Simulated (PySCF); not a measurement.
Gas-phase reaction: 2 GeH₄ + 3 C₂H₄ → 2 GeH₂ + 2 C₃H₈

Energies from PySCF (xtb for GFN2), thermal terms from the rigid-rotor harmonic-oscillator model, ideal gas at 1 bar. † marks an energy on the PBE0/def2-TZVP geometry and frequencies; other levels use their own. MP2 and CCSD(T) freeze the core. 6-31G* has spherical d functions here. All species are closed-shell singlets. B3LYP is the form with VWN-RPA correlation. Ge: all electrons, no relativistic terms. GeH₂: computed as isolated molecules; such fragments, hydroxides, amides, oligomers or adducts are transient or little studied in the gas. MP2 isn't extrapolated to the basis-set limit; its ΔH°(298 K) is -38.1 kJ in def2-SVP and -13.6 kJ in def2-TZVPP. CCSD(T) isn't extrapolated to the basis-set limit; its ΔH°(298 K) is -35.3 kJ in def2-SVP and -9.1 kJ in def2-TZVPP. The harmonic model lacks anharmonicity and excited electronic states, which grow with temperature; levels with a mode under 35 cm⁻¹ are left out. Internal rotation in C₃H₈ is treated as a harmonic vibration of one conformer, which makes the entropy rough.

| level | ΔE electronic, kJ | ΔH°(298 K), kJ | ΔS°(298 K), J/K | ΔG°(800 K), kJ |
|---|---|---|---|---|
| B3LYP/6-31G* | -129 | -87 | -115 | 7 |
| B3LYP/def2-TZVP† | -61 | -23 | -114 | 70 |
| CCSD(T)/def2-TZVPP† | -47 | -9 | -114 | 84 |
| GFN2-xTB | -351 | -312 | -112 | -219 |
| MP2/def2-SVP† | -77 | -38 | -114 | 55 |
| PBE0/def2-SVP† | -113 | -74 | -114 | 19 |
| ωB97M-V/def2-TZVP† | -86 | -47 | -114 | 46 |
| ωB97X-V/def2-TZVP† | -82 | -43 | -114 | 49 |
ΔH° is lowest at GFN2-xTB and highest at CCSD(T)/def2-TZVPP†. No reference value is set beside these.
